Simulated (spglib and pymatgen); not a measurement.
## CrAs: one structure

```yaml
crystal:
  lattice:
    - [3.63016, 0.00000, 0.00000]
    - [-1.81508, 3.14381, 0.00000]
    - [0.00000, 0.00000, 5.96809]
  atoms:
    - { symbol: Cr, position: [0.00000, 0.00000, 0.00000] }
    - { symbol: Cr, position: [0.00000, 0.00000, 0.50000] }
    - { symbol: As, position: [0.33333, 0.66667, 0.25000] }
    - { symbol: As, position: [0.66667, 0.33333, 0.75000] }
```

Task: Compute the reciprocal basis b1, b2, b3 (a_i·b_j = 2π δ_ij).

Result: rows in 1/Å:
```
1.7308  0.9993  0.0000
0.0000  1.9986  0.0000
0.0000  0.0000  1.0528
```

Zone volume 3.642 Å⁻³.

Task: How many irreducible k-points remain of a Γ-centred 10×10×6 mesh, with time reversal?

Result: 56 of 600.

Structure: Materials Project mp-568565, relaxed with DFT. By spglib and pymatgen, symprec 0.01 Å.
